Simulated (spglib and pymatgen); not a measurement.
## Cs2Ni3Se4 in Fmmm

Space group Fmmm (No. 69); a = 6.2070 Å, b = 10.5884 Å, c = 14.7319 Å, α = β = γ = 90.00°

```json
[
 {"atom": "Cs", "site": "8i", "symmetry": "mm2", "x": "0.0000", "y": "0.0000", "z": "0.3412"},
 {"atom": "Ni", "site": "8e", "symmetry": "..2/m", "x": "0.2500", "y": "0.2500", "z": "0.0000"},
 {"atom": "Ni", "site": "4a", "symmetry": "mmm", "x": "0.0000", "y": "0.0000", "z": "0.0000"},
 {"atom": "Se", "site": "16m", "symmetry": "m..", "x": "0.0000", "y": "0.1674", "z": "0.1025"}
]
```

Q: Generate every atomic position in the conventional cell.

A: 36 atoms, in fractional coordinates:

```csv
atom,x,y,z
Cs,0.0000,0.0000,0.3412
Cs,0.0000,0.0000,0.6588
Cs,0.0000,0.5000,0.1588
Cs,0.0000,0.5000,0.8412
Cs,0.5000,0.0000,0.1588
Cs,0.5000,0.0000,0.8412
Cs,0.5000,0.5000,0.3412
Cs,0.5000,0.5000,0.6588
Ni,0.2500,0.2500,0.0000
Ni,0.2500,0.2500,0.5000
Ni,0.2500,0.7500,0.0000
Ni,0.2500,0.7500,0.5000
Ni,0.7500,0.2500,0.0000
Ni,0.7500,0.2500,0.5000
Ni,0.7500,0.7500,0.0000
Ni,0.7500,0.7500,0.5000
Ni,0.0000,0.0000,0.0000
Ni,0.0000,0.5000,0.5000
Ni,0.5000,0.0000,0.5000
Ni,0.5000,0.5000,0.0000
Se,0.0000,0.1674,0.1025
Se,0.0000,0.1674,0.8975
Se,0.0000,0.3326,0.3975
Se,0.0000,0.3326,0.6025
Se,0.0000,0.6674,0.3975
Se,0.0000,0.6674,0.6025
Se,0.0000,0.8326,0.1025
Se,0.0000,0.8326,0.8975
Se,0.5000,0.1674,0.3975
Se,0.5000,0.1674,0.6025
Se,0.5000,0.3326,0.1025
Se,0.5000,0.3326,0.8975
Se,0.5000,0.6674,0.1025
Se,0.5000,0.6674,0.8975
Se,0.5000,0.8326,0.3975
Se,0.5000,0.8326,0.6025
```

The structure is the DFT-relaxed one (GGA, GGA+U or r2SCAN) of Materials Project entry mp-14336. Worked out with spglib and pymatgen to 0.01 Å.
